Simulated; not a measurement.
F$_{3}$Gd, multiplicity 8, at a GFN2-xTB geometry (such geometries of metal compounds can be far from the true shape) (core potentials on Gd); R2SCAN/def2-SVP.

Input for the program:
Input for the program:
```yaml
crystal:
  periodic: [false, false, false]
  atoms:
    - {symbol: Gd, position_ang: [0.16090987, -0.19183516, -0.35220894]}
    - {symbol: F, position_ang: [-1.72584718, -0.05273151, 0.73507864]}
    - {symbol: F, position_ang: [-0.65338502, 1.74166647, 0.24770069]}
    - {symbol: F, position_ang: [1.23498424, -0.32477386, 1.52181756]}
basis:
  gaussian:
    orbitals: def2-SVP
    final_grid: {core_spheres: 4, valence_spheres: 8, degree: 17}
hamiltonian:
  xc: r2scan
magnetization: {spin_polarized: true, initial_magnetization: 7}
```

The log (banner, timings and long lists left out):

```
Functional definition: r2SCAN
basis functions trapped inside cores are left out: 1
1153 factors; their error is unknown
mean field evaluation 1: about -28958.2859 eV, gradient 7.3e1 eV
mean field evaluation 2: about -27251.5750 eV, gradient 8.0e2 eV
mean field evaluation 4: about -28971.6257 eV, gradient 3.0e1 eV
mean field evaluation 8: about -28974.6028 eV, gradient 6.4e-1 eV
mean field evaluation 16: about -28974.6004 eV, gradient 2.2e-3 eV
mean field -28974.60043418 eV, -1064.7969262666 hartree, gradient 6.8e-5 eV, S^2 15.772732; 0 other end points of the search recorded, 0 dependent functions left out
reference -28974.60049483 eV, -1064.7969284955 hartree; 35, 28 occupied and 84, 91 virtual orbitals, 1153 factors
Total energy: -28974.60049483 eV, -1064.7969284955 hartree
```
